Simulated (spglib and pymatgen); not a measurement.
# RbCu$_{4}$S$_{3}$ in P4/mmm

Space group P4/mmm (No. 123); a = b = 3.875 Å, c = 9.497 Å, α = β = γ = 90.00°

| atom | site | symmetry | x | y | z |
|---|---|---|---|---|---|
| Rb | 1b | 4/mmm | 0.0000 | 0.0000 | 0.5000 |
| Cu | 4i | 2mm. | 0.0000 | 0.5000 | 0.1574 |
| S | 2h | 4mm | 0.5000 | 0.5000 | 0.2857 |
| S | 1a | 4/mmm | 0.0000 | 0.0000 | 0.0000 |

Question: Decompose the zone-centre vibrations into irreducible representations and say which are IR or Raman active.

Answer: Point group 4/mmm, 8 atoms in the primitive cell, 24 modes. Γ = 2A1g + B1g + 3Eg + 4A2u + B2u + 5Eu. Acoustic: A2u + Eu. IR active: 3A2u + 4Eu. Raman active: 2A1g + B1g + 3Eg. Silent: B2u. (Labels as in phonopy's character tables, standard setting.)

Coordinates from mp-1025519 of the Materials Project (computed, not measured). (spglib and pymatgen; tolerance 0.01 Å.)
